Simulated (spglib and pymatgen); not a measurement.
Simulated powder pattern, Co Kα, λ = 1.79026 Å (kinematic, ideal powder, no thermal factors, no anomalous dispersion; the 14 strongest lines at most, above 1 %, up to 2θ = 90°):

| 2θ (°) | I/Imax (%) |
|---|---|
| 27.12 | 22 |
| 27.77 | 100 |
| 35.88 | 81 |
| 37.12 | 40 |
| 52.04 | 43 |
| 55.14 | 16 |
| 55.20 | 8.4 |
| 55.93 | 10 |
| 63.57 | 10 |
| 66.06 | 5.1 |
| 69.41 | 6.8 |
| 70.24 | 5.7 |
| 84.69 | 4.7 |
| 89.27 | 4.5 |

Which structure gives this pattern?
A) BeCl2, I4₁/acd, origin choice 1 (No. 142), a = b = 10.9959 Å, c = 17.9408 Å, α = β = γ = 90.00°
B) BeH2, Ibam (No. 72), a = 4.1016 Å, b = 8.9605 Å, c = 7.6358 Å, α = β = γ = 90.00°
C) AlH3, Pnnm (No. 58), a = 5.3791 Å, b = 7.3404 Å, c = 5.7477 Å, α = β = γ = 90.00°
D) AlH3, Cmcm (No. 63), a = 6.4679 Å, b = 11.0329 Å, c = 6.5396 Å, α = β = γ = 90.00°

B, BeH2, Ibam (No. 72), a = 4.1016 Å, b = 8.9605 Å, c = 7.6358 Å, α = β = γ = 90.00°

Other candidates: BeCl2, DFT-relaxed, Materials Project mp-570974; AlH3, DFT-relaxed, Materials Project mp-570130; AlH3, DFT-relaxed, Materials Project mp-1183246.

The structure is the DFT-relaxed one (GGA, GGA+U or r2SCAN) of Materials Project entry mp-768203. (spglib and pymatgen; tolerance 0.01 Å.)
